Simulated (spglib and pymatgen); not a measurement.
## Sm3(GeRu)2 structure problem

Sm3(GeRu)2: orthorhombic, a = 5.6853 Å, b = 7.9241 Å, c = 13.6269 Å, α = 90.00°, β = 90.00°, γ = 90.00°.

**Question.** Compute d for (332) and (3 -1 0) and their interplanar angle.

**Answer.** d(332) = 1.502 Å, d(3 -1 0) = 1.843 Å, angle between normals 50.3°; both lie in the zone [1 3 -6].

**Question.** Compute d for (2 1 -1) and (0 -2 3) and their interplanar angle.

**Answer.** d(2 1 -1) = 2.626 Å, d(0 -2 3) = 2.986 Å, angle between normals 112.1°; both lie in the zone [1 -6 -4].

**Question.** Give the spacings of the planes (001) and (322) and the angle between them.

**Answer.** d(001) = 13.627 Å, d(322) = 1.658 Å, angle between normals 75.9°; both lie in the zone [-2 3 0].

Coordinates from mp-1194691 of the Materials Project (computed, not measured). (spglib and pymatgen; tolerance 0.01 Å.)
